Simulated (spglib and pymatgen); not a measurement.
Total pair distribution g(r) of the ideal crystal, all pairs weighted alike, broadened by a Gaussian of σ = 0.08 Å:

```
r (Å) | g(r)
      2.0 |  0.00
      2.1 |  0.03
      2.2 | ### 0.48
      2.3 | ######### 1.74
      2.4 | ############ 2.17
      2.5 | ####### 1.32
      2.6 | # 0.25
      2.7 |  0.01
      2.8 |  0.00
      2.9 |  0.01
      3.0 | # 0.26
      3.1 | ############ 2.17
      3.2 | ############################## 5.61
      3.3 | ####################### 4.26
      3.4 | #### 0.82
      3.5 |  0.04
      3.6 |  0.00
      3.7 |  0.00
      3.8 |  0.01
      3.9 | # 0.15
      4.0 | ##### 0.90
      4.1 | ############ 2.20
      4.2 | ############ 2.20
      4.3 | ######## 1.48
      4.4 | #### 0.74
      4.5 | # 0.15
      4.6 | # 0.17
      4.7 | ## 0.36
      4.8 | #### 0.78
      4.9 | ######## 1.46
      5.0 | ###### 1.21
      5.1 | #### 0.78
      5.2 | ########## 1.96
      5.3 | ########## 1.90
      5.4 | ### 0.54
      5.5 |  0.05
      5.6 |  0.00
      5.7 |  0.01
      5.8 | # 0.18
      5.9 | ####### 1.39
      6.0 | ############## 2.68
```

Question: To which candidate does the pair distribution belong?
(A) Ca3SiO, Imma (No. 74), a = 6.6504 Å, b = 9.4098 Å, c = 6.6695 Å, α = β = γ = 90.00°
(B) Ca2Si3Ag, Fmmm (No. 69), a = 8.2900 Å, b = 8.6758 Å, c = 14.3566 Å, α = β = γ = 90.00°
(C) CaSiAu, P-6m2 (No. 187), a = b = 4.3276 Å, c = 3.9425 Å, α = β = 90.00°, γ = 120.00°

Answer: B, Ca2Si3Ag, Fmmm (No. 69), a = 8.2900 Å, b = 8.6758 Å, c = 14.3566 Å, α = β = γ = 90.00°

Other candidates: Ca3SiO, DFT-relaxed, Materials Project mp-1205330; CaSiAu, DFT-relaxed, Materials Project mp-1227046.

Coordinates from mp-29570 of the Materials Project (computed, not measured). Worked out with spglib and pymatgen to 0.01 Å.
